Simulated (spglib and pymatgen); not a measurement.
Space group I4/mcm (No. 140); a = b = 5.3929 Å, c = 10.2965 Å, α = β = γ = 90.00°

```json
[
 {"atom": "Ca", "site": "4a", "symmetry": "422", "x": "0.0000", "y": "0.0000", "z": "0.2500"},
 {"atom": "Cu", "site": "4d", "symmetry": "m.mm", "x": "0.0000", "y": "0.5000", "z": "0.0000"},
 {"atom": "F", "site": "16l", "symmetry": "..m", "x": "0.1788", "y": "0.3212", "z": "0.1280"}
]
```

Problem. Expand the sites to the full conventional cell.

Solution. 24 atoms, in fractional coordinates:

| atom | x | y | z |
|---|---|---|---|
| Ca | 0.0000 | 0.0000 | 0.2500 |
| Ca | 0.0000 | 0.0000 | 0.7500 |
| Ca | 0.5000 | 0.5000 | 0.2500 |
| Ca | 0.5000 | 0.5000 | 0.7500 |
| Cu | 0.0000 | 0.5000 | 0.0000 |
| Cu | 0.0000 | 0.5000 | 0.5000 |
| Cu | 0.5000 | 0.0000 | 0.0000 |
| Cu | 0.5000 | 0.0000 | 0.5000 |
| F | 0.1788 | 0.3212 | 0.1280 |
| F | 0.1788 | 0.3212 | 0.8720 |
| F | 0.1788 | 0.6788 | 0.3720 |
| F | 0.1788 | 0.6788 | 0.6280 |
| F | 0.3212 | 0.1788 | 0.3720 |
| F | 0.3212 | 0.1788 | 0.6280 |
| F | 0.3212 | 0.8212 | 0.1280 |
| F | 0.3212 | 0.8212 | 0.8720 |
| F | 0.6788 | 0.1788 | 0.1280 |
| F | 0.6788 | 0.1788 | 0.8720 |
| F | 0.6788 | 0.8212 | 0.3720 |
| F | 0.6788 | 0.8212 | 0.6280 |
| F | 0.8212 | 0.3212 | 0.3720 |
| F | 0.8212 | 0.3212 | 0.6280 |
| F | 0.8212 | 0.6788 | 0.1280 |
| F | 0.8212 | 0.6788 | 0.8720 |

Coordinates from mp-12266 of the Materials Project (computed, not measured). Analysis: spglib and pymatgen, 0.01 Å.
